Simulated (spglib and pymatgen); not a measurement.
## YAl: a form to analyse

Space group Pm-3m (No. 221); a = 3.599 Å, b = 3.599 Å, c = 3.599 Å, α = 90.00°, β = 90.00°, γ = 90.00°

| atom | site | symmetry | x | y | z |
|---|---|---|---|---|---|
| Y | 1b | m-3m | 0.5000 | 0.5000 | 0.5000 |
| Al | 1a | m-3m | 0.0000 | 0.0000 | 0.0000 |

Question: List the spots of the zero-order Laue zone for the beam along [101].

Answer: one of each Friedel pair, out to 0.96 1/Å (kinematic intensities, thin crystal, no double diffraction; above 0.5 % of the strongest):

```
hkl      g (1/Å)  d (Å)  I (%)
-------  -------  -----  -----
010        0.278  3.599     23
1 0 -1     0.393  2.545    100
1 1 -1     0.481  2.078     10
1 -1 -1    0.481  2.078     10
020        0.556  1.799     47
1 2 -1     0.681  1.469     30
1 -2 -1    0.681  1.469     30
2 0 -2     0.786  1.272     21
2 1 -2     0.834  1.200    3.4
2 -1 -2    0.834  1.200    3.4
030        0.834  1.200    3.4
1 3 -1     0.922  1.085    2.6
1 -3 -1    0.922  1.085    2.6
2 2 -2     0.963  1.039     12
2 -2 -2    0.963  1.039     12
```

Structure: Materials Project mp-11229, relaxed with DFT. Analysis: spglib and pymatgen, 0.01 Å.
